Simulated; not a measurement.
A self-consistent single point of Ga2O3 (P1, 10 atoms in the cell) with the unnamed code.

Method: PBE0, PAW files made with PBE (plane waves; the unnamed code).

```
Ga2O3
1.0
    2.49870     1.44263     4.48355
   -2.49870     1.44263     4.48355
    0.00000    -2.88525     4.48355
Ga O
4 6
Cartesian
 -0.01321  -0.01581  11.48115
  0.00544  -0.00027   1.95047
 -0.00970   0.02375   8.67167
  0.01663   0.00162   4.77844
  0.73998   1.55168   5.60781
 -0.75136  -1.57623   7.88480
 -1.73316  -0.13924   5.63550
  1.76014   0.12634   7.83281
  0.98574  -1.43041   5.57186
 -1.00049   1.45855   7.83874
```

Reference input (self-consistent single point, DFT, HSE06, plane waves, PAW files made with PBE): basis.ecutwfc = 420 eV; kpoints.mp_grid.grid = 3 3 3; hamiltonian.xc = hse06; hamiltonian.pseudopotentials = {kind: paw} (the program's default PAW files); scf.occupations.method = fermi_dirac; scf.occupations.width = 0.02 eV. This run's input differs from it in these lines:

Input for the unnamed code:
```diff
@@ -22,3 +22,3 @@
 hamiltonian:
-  xc: hse06
+  xc: pbe0
   pseudopotentials: { paw: { folder: ./paw }, kind: paw }
```

The program printed (abridged):

```
   [... inner SCF lines left out ...]
SCF 1 stopped early in 5 iterations: F = -18539.716619 eV  dr2 = 1.10e-4
Functional: x = 0.75 pbe(κ = 0.804, μ = 0.2195149727645171) + 0.25 exact, c = pbe(β = 0.06672455060314922)
Exchange kernel: α = 0.2500, full range, Wigner–Seitz truncation, v(0) = 6581.4044 eV·Å³, q-mesh 3×3×3, nearest image of the exchange supercell L = 14.99 Å, …
SCF 2 stopped early in 6 iterations: F = -18541.781569 eV  dr2 = 6.46e-6
hybrid outer 1: dexx = +6.330e-2 eV, tail = 2.69e-4 eV
   [... lines left out ...]
hybrid outer 2: dexx = +4.455e-6 eV, tail = 1.33e-7 eV, Δε = 3.66e-3 eV (about 1.04e-4 eV left of the loop's levels), ΔF = 3.40e-3 eV/Å (tail 9.45e-4)
Exchange kernel: α = 0.2500, full range, Wigner–Seitz truncation, v(0) = 6581.4044 eV·Å³, q-mesh 3×3×3, nearest image of the exchange supercell L = 14.99 Å, …
SCF 4 converged in 2 iterations: F = -18541.780017 eV  dr2 = 1.27e-9
hybrid outer 3: dexx = +5.724e-9 eV, tail = 2.93e-9 eV, Δε = 1.02e-4 eV (about 1.62e-5 eV left of the loop's levels), ΔF = 6.15e-5 eV/Å (tail 6.79e-5)
hybrid SCF converged: 3 outer / 14 inner (+5 warm-up), last move |dexx| = 5.72e-9 eV, tail = 2.93e-9 eV
Stability not checked (fock_operator)
Free energy (F): -18541.780017 eV
Frozen-core exchange: fock
Internal energy: -18541.780017 eV  (E = F + TS)
E sigma→0 (E₀):  -18541.780017 eV
Fermi energy:    10.105848 eV
--- Forces (eV/Å), atoms counted from 1 ---
  atom   1  Ga     0.41437640     0.25974307     0.34664036
  atom   2  Ga    -0.24347479     0.03049434    -0.07615071
  atom   3  Ga     0.33342627    -0.26413018    -0.24691895
  atom   4  Ga    -0.52375338     0.06116653    -0.07874591
   [... lines left out ...]
  atom  10  O      0.39166194    -0.10131186     0.01714709
--- Stress (GPa, compression-positive) ---
       -2.196764      -0.254230       0.150424
       -0.254230      -1.629726       0.026693
        0.150424       0.026693      -0.533306
  P = ⅓ Tr σ = -1.4533 GPa (-14.533 kbar)
  The stress holds the Pulay correction. Without it, at fixed plane waves, as pw.x and ABINIT print it: P = -1.8695 GPa
```

The run converged, with 19 iterations in all over 4 SCF loops. Against the reference run the pressure goes from -1.35 to -1.45 GPa, the largest force hardly changes (0.693 to 0.694 eV/Å) and the gap on the mesh goes from 4.618 to 5.343 eV.

The starting cell comes from a database of computed structures (which also holds hypothetical and non-ambient phases and stackings), without a prior relaxation at this level. Its atoms were displaced at random from the sites of space group no. 167. The unnamed code's pressure includes its estimate of the finite-basis (Pulay) stress.

Cost on one core of a shared machine: roughly 80 s.
